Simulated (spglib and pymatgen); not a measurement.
Space group P6₃/mcm (No. 193); a = b = 9.671 Å, c = 6.395 Å, α = β = 90.00°, γ = 120.00°

| atom | site | symmetry | x | y | z |
|---|---|---|---|---|---|
| La | 6g | m2m | 0.3824 | 0.3824 | 0.2500 |
| Hf | 2b | -3.m | 0.0000 | 0.0000 | 0.0000 |
| Sb | 4d | 3.2 | 0.3333 | 0.6667 | 0.0000 |
| Sb | 6g | m2m | 0.2548 | 0.2548 | 0.7500 |

All Sb atoms are moved by 0.15 Å along [100], the rest is kept.

Task: Give the symmetry of the changed crystal and its independent sites.

Result: Orthorhombic, point group mm2 (order 4, from 24), Pearson symbol oS36. Geometry alone; nothing is said of energy. Sites in one of the equivalent settings:

Space group Amm2 (No. 38); a = 6.3951 Å, b = 16.7501 Å, c = 9.6707 Å, α = 90.00°, β = 90.00°, γ = 90.00°

```
atom  site  symmetry       x       y       z
----  ----  --------  ------  ------  ------
La      2b       mm2  0.5000  0.5000  0.1176
La      2a       mm2  0.0000  0.0000  0.3824
La      4d       m..  0.0000  0.3088  0.3088
La      4e       m..  0.5000  0.1912  0.1912
Hf      4c       .m.  0.2500  0.0000  0.0000
Sb      8f         1  0.2500  0.3333  0.0155
Sb      2a       mm2  0.0000  0.0000  0.7607
Sb      2b       mm2  0.5000  0.5000  0.7703
Sb      4e       m..  0.5000  0.3726  0.3881
Sb      4d       m..  0.0000  0.1274  0.1429
```

Structure: Materials Project mp-9436, relaxed with DFT. Worked out with spglib and pymatgen to 0.01 Å.
